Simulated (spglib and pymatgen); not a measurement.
**ZrCd3 in Pm-3m**

Space group Pm-3m (No. 221); a = 4.390 Å, b = 4.390 Å, c = 4.390 Å, α = 90.00°, β = 90.00°, γ = 90.00°

```
atom  site  symmetry       x       y       z
----  ----  --------  ------  ------  ------
Zr      1a      m-3m  0.0000  0.0000  0.0000
Cd      3c    4/mm.m  0.0000  0.5000  0.5000
```

Generate every atomic position in the conventional cell.

4 atoms, in fractional coordinates:

```csv
atom,x,y,z
Zr,0.0000,0.0000,0.0000
Cd,0.0000,0.5000,0.5000
Cd,0.5000,0.0000,0.5000
Cd,0.5000,0.5000,0.0000
```

Structure: Materials Project mp-11313, relaxed with DFT. Worked out with spglib and pymatgen to 0.01 Å.
